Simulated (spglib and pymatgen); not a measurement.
Nd₂Fe₂Se₂O₃ in I4/mmm

```cif
data_Fe4Nd4O6Se4
_chemical_formula_sum 'Nd4 Fe4 Se4 O6'
_space_group_name_H-M_alt 'I4/mmm'
_space_group_IT_number 139
_space_group_name_Hall '-I 4 2'
_cell_length_a 4.09346
_cell_length_b 4.09346
_cell_length_c 18.87267
_cell_angle_alpha 90.000
_cell_angle_beta 90.000
_cell_angle_gamma 90.000
loop_
_atom_site_label
_atom_site_type_symbol
_atom_site_symmetry_multiplicity
_atom_site_Wyckoff_symbol
_atom_site_fract_x
_atom_site_fract_y
_atom_site_fract_z
_atom_site_occupancy
Nd1 Nd 4 e 0.00000 0.00000 0.31210 1
Fe1 Fe 4 c 0.00000 0.50000 0.00000 1
Se1 Se 4 e 0.00000 0.00000 0.09952 1
O1 O 4 d 0.00000 0.50000 0.25000 1
O2 O 2 b 0.00000 0.00000 0.50000 1
```

Q: Do the factor-group analysis of the Γ-point phonons.

A: Point group 4/mmm, 9 atoms in the primitive cell, 27 modes. Γ = 2A1g + B1g + 3Eg + 5A2u + B2u + 6Eu. Acoustic: A2u + Eu. IR active: 4A2u + 5Eu. Raman active: 2A1g + B1g + 3Eg. Silent: B2u. (Labels as in phonopy's character tables, standard setting.)

The structure is the DFT-relaxed one (GGA, GGA+U or r2SCAN) of Materials Project entry mp-1078182. Analysis: spglib and pymatgen, 0.01 Å.
